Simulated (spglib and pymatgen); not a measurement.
Yb(CoGe)6 structure problem

A powder of Yb(CoGe)6 is hexagonal.

Simulated powder pattern, Cu Kα, λ = 1.54184 Å (kinematic, ideal powder, no thermal factors, no anomalous dispersion; the 18 strongest lines at most, above 1 %, up to 2θ = 90°):

```json
[
 {"2θ (°)": "11.30", "I/Imax (%)": "9.9"},
 {"2θ (°)": "23.21", "I/Imax (%)": "13"},
 {"2θ (°)": "34.36", "I/Imax (%)": "11"},
 {"2θ (°)": "35.38", "I/Imax (%)": "72"},
 {"2θ (°)": "40.19", "I/Imax (%)": "42"},
 {"2θ (°)": "41.08", "I/Imax (%)": "56"},
 {"2θ (°)": "42.45", "I/Imax (%)": "100"},
 {"2θ (°)": "46.39", "I/Imax (%)": "24"},
 {"2θ (°)": "47.45", "I/Imax (%)": "40"},
 {"2θ (°)": "50.14", "I/Imax (%)": "22"},
 {"2θ (°)": "54.60", "I/Imax (%)": "18"},
 {"2θ (°)": "59.66", "I/Imax (%)": "8.3"},
 {"2θ (°)": "63.50", "I/Imax (%)": "13"},
 {"2θ (°)": "66.75", "I/Imax (%)": "19"},
 {"2θ (°)": "68.37", "I/Imax (%)": "23"},
 {"2θ (°)": "74.84", "I/Imax (%)": "30"},
 {"2θ (°)": "83.26", "I/Imax (%)": "26"},
 {"2θ (°)": "88.54", "I/Imax (%)": "8.9"}
]
```

Assign Miller indices and find the cell.

Centring P, a = b = 5.075 Å, c = 7.830 Å, α = β = 90.00°, γ = 120.00°. Lines: 11.30° (0001), 23.21° (1 0 -1 1), 34.36° (0003), 35.38° (1 1 -2 0), 40.19° (1 0 -1 3), 41.08° (2 0 -2 0), 42.45° (1 1 -2 2), 46.39° (0004), 47.45° (2 0 -2 2), 50.14° (1 1 -2 3), 54.60° (2 0 -2 3), 59.66° (1 1 -2 4), 63.50° (3 0 -3 0), 66.75° (2 1 -3 3), 68.37° (3 0 -3 2), 74.84° (2 2 -4 0), 83.26° (1 1 -2 6), 88.54° (3 1 -4 3). The structure behind the pattern has space group P6/mmm (No. 191); the lines alone need not fix it.

Structure: Materials Project mp-1103535, relaxed with DFT. By spglib and pymatgen, symprec 0.01 Å.
